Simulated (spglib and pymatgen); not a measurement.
Total pair distribution g(r) of the ideal crystal, all pairs weighted alike, broadened by a Gaussian of σ = 0.08 Å:

| r (Å) | g(r) |
|---|---|
| 1.6 | 0.00 |
| 1.7 | 0.01 |
| 1.8 | 0.30 |
| 1.9 | 1.85 |
| 2.0 | 3.23 |
| 2.1 | 2.57 |
| 2.2 | 0.95 |
| 2.3 | 1.15 |
| 2.4 | 1.55 |
| 2.5 | 1.04 |
| 2.6 | 1.35 |
| 2.7 | 0.61 |
| 2.8 | 0.13 |
| 2.9 | 0.42 |
| 3.0 | 0.78 |
| 3.1 | 1.04 |
| 3.2 | 0.99 |
| 3.3 | 2.10 |
| 3.4 | 2.34 |
| 3.5 | 0.69 |
| 3.6 | 0.20 |
| 3.7 | 1.05 |
| 3.8 | 2.30 |
| 3.9 | 1.92 |
| 4.0 | 0.92 |
| 4.1 | 0.35 |
| 4.2 | 0.47 |
| 4.3 | 1.21 |
| 4.4 | 1.59 |
| 4.5 | 1.16 |
| 4.6 | 0.26 |
| 4.7 | 0.23 |
| 4.8 | 0.47 |
| 4.9 | 0.77 |
| 5.0 | 1.44 |
| 5.1 | 1.42 |
| 5.2 | 1.42 |
| 5.3 | 0.95 |
| 5.4 | 0.44 |
| 5.5 | 0.19 |
| 5.6 | 0.47 |
| 5.7 | 0.99 |
| 5.8 | 1.55 |
| 5.9 | 1.38 |
| 6.0 | 0.96 |

To which candidate does the pair distribution belong?
(A) VBiO4, I4₁/amd, origin choice 1 (No. 141), a = b = 7.3015 Å, c = 6.4381 Å, α = β = γ = 90.00°
(B) VClO, Pmmn, origin choice 1 (No. 59), a = 3.3301 Å, b = 3.7627 Å, c = 8.1266 Å, α = β = γ = 90.00°
(C) VBiO4, C2/c (No. 15), a = 7.3379 Å, b = 11.7477 Å, c = 5.1774 Å, α = γ = 90.00°, β = 134.88°
(D) K2VCl6, Fm-3m (No. 225), a = b = c = 9.7146 Å, α = β = γ = 90.00°

B, VClO, Pmmn, origin choice 1 (No. 59), a = 3.3301 Å, b = 3.7627 Å, c = 8.1266 Å, α = β = γ = 90.00°

Other candidates: K2VCl6, DFT-relaxed, Materials Project mp-1206608; VBiO4, DFT-relaxed, Materials Project mp-23506; VBiO4, DFT-relaxed, Materials Project mp-545850.

The structure is the DFT-relaxed one (GGA, GGA+U or r2SCAN) of Materials Project entry mp-23061. Worked out with spglib and pymatgen to 0.01 Å.
